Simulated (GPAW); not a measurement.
**Identify the compound from its spectrum**

Method: GPAW, revPBE, RPA, without spin-orbit coupling, line width 0.1 eV (Lorentzian); metals get a typed carrier damping. The response is along the first axis of the cell.

(E (eV), Im ε): (0.00, 0.00), (0.25, 0.00), (0.50, 0.00), (0.75, 0.01), (1.00, 0.01), (1.25, 0.01), (1.50, 0.01), (1.75, 0.02), (2.00, 0.02), (2.25, 0.03), (2.50, 0.03), (2.75, 0.04), (3.00, 0.05), (3.25, 0.06), (3.50, 0.08), (3.75, 0.11), (4.00, 0.15), (4.25, 0.23), (4.50, 0.44), (4.75, 1.42), (5.00, 3.23), (5.25, 5.60), (5.50, 6.32), (5.75, 8.45), (6.00, 4.75), (6.25, 4.95), (6.50, 2.73), (6.75, 4.14), (7.00, 1.95), (7.25, 1.65), (7.50, 1.95), (7.75, 2.26), (8.00, 0.92)

Question: Which of these systems gave the spectrum?
A. BaS (Fm-3m)
B. NaH (Fm-3m)
C. AgCl (Fm-3m)

Answer: B. NaH (Fm-3m): ε∞ = 2.70 along the first axis, strongest peak along the first axis at 5.72 eV. The others: AgCl (Fm-3m), ε∞ = 4.75 along the first axis, strongest peak along the first axis at 4.89 eV; BaS (Fm-3m), ε∞ = 4.32 along the first axis, strongest peak along the first axis at 6.86 eV.

Measured cost of this study's runs, whether or not they are used above (GPAW, revPBE, 2 atoms), on shared hosts:

| run | formula | k-mesh | cutoff | local-field cutoff | hardware | wall time |
| --- | --- | --- | --- | --- | --- | --- |
| SCF | NaH | 8×8×8 | 500 eV | – | 1 thread of Intel Xeon Platinum 8488C (Sapphire Rapids) | 5.6 s |
| states at fixed density | NaH | 12×12×12 | 500 eV | – | 1 thread of Intel Xeon Platinum 8488C (Sapphire Rapids) | 21 s |
| dielectric function | NaH | 12×12×12 | 500 eV | 30 eV | 1 thread of Intel Xeon Platinum 8488C (Sapphire Rapids) | 5 s |
| SCF | AgCl | 7×7×7 | 500 eV | – | 1 thread of Arm Neoverse V2 | 4.7 s |
| states at fixed density | AgCl | 10×10×10 | 500 eV | – | 1 thread of Arm Neoverse V2 | 29 s |
| dielectric function | AgCl | 10×10×10 | 500 eV | 50 eV | 1 thread of Arm Neoverse V2 | 5.2 s |
| SCF | BaS | 6×6×6 | 400 eV | – | 1 thread of Arm Neoverse V2 | 4.4 s |
| states at fixed density | BaS | 16×16×16 | 400 eV | – | 1 thread of Arm Neoverse V2 | 60 s |
| dielectric function | BaS | 16×16×16 | 400 eV | 50 eV | 1 thread of Arm Neoverse V2 | 10 s |
| states at fixed density | BaS | 8×8×8 | 400 eV | – | 1 thread of Arm Neoverse V2 | 13 s |

Each time is that of one step. Some steps read the files of earlier runs, which need not all be listed here.
